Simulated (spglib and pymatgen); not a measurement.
**FeCO₃ structure problem**

A powder of FeCO3 is trigonal.

Simulated powder pattern, Cu Kα, λ = 1.54184 Å (kinematic, ideal powder, no thermal factors, no anomalous dispersion; the 18 strongest lines at most, above 1 %, up to 2θ = 90°):

```csv
2θ (°),I/Imax (%)
24.90,37
32.50,100
38.30,22
42.52,18
46.23,21
51.09,12
53.57,31
53.94,20
61.54,15
65.61,12
66.57,2.7
68.07,4.6
69.21,2.6
69.25,12
76.35,3.8
79.49,3.5
80.89,6.1
88.81,3.7
```

What lattice and cell parameters give these lines?

Centring R, a = b = 4.700 Å, c = 14.967 Å, α = β = 90.00°, γ = 120.00°. Lines: 24.90° (0 1 -1 2), 32.50° (1 0 -1 4), 38.30° (1 1 -2 0), 42.52° (1 1 -2 3), 46.23° (2 0 -2 2), 51.09° (0 2 -2 4), 53.57° (1 1 -2 6), 53.94° (0 1 -1 8), 61.54° (1 2 -3 2), 65.61° (2 1 -3 4), 66.57° (1 0 -1 10), 68.07° (2 0 -2 8), 69.21° (1 1 -2 9), 69.25° (3 0 -3 0), 76.35° (0 0 0 12), 79.49° (0 2 -2 10), 80.89° (1 2 -3 8), 88.81° (1 1 -2 12). The structure behind the pattern has space group R-3c, hexagonal axes (No. 167); the lines alone need not fix it.

Coordinates from mp-18969 of the Materials Project (computed, not measured). Worked out with spglib and pymatgen to 0.01 Å.
